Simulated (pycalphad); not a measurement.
CALPHAD calculation (pycalphad, COST 507 light-alloy database (1999)), 1 atm. These are 1990s assessments: newer ones move some temperatures and phases. Phase fractions are per mole of atoms.

Question: Give the equilibrium state of Cr-75.67Al (wt.%) at 750 K.

Answer: 
```
T = 750.00 K, P = 101325 Pa, N = 1 mol of atoms
G = -38157 J/mol, H = -271 J/mol, S = 50.51 J/(mol K)  (SER reference)
chemical potentials (J/mol): Cr -97368, Al -28277
phase             fraction      x(Cr)      x(Al)
AL13CR2             0.5287     0.1333     0.8667
AL11CR2             0.4713     0.1538     0.8462
```

Question: Give the equilibrium state of Cr-75.67Al (wt.%) at 1100 K.

Answer: 
```
T = 1100.00 K, P = 101325 Pa, N = 1 mol of atoms
G = -58130 J/mol, H = 11853 J/mol, S = 63.62 J/(mol K)  (SER reference)
chemical potentials (J/mol): Cr -104514, Al -50390
phase             fraction      x(Cr)      x(Al)
AL11CR2             0.9195     0.1538     0.8462
LIQUID              0.0805     0.0192     0.9808
```

Database names, with the compositions (at.%) that they take in these runs: AL11CR2: Al 85 Cr 15; AL13CR2: Al 87 Cr 13.
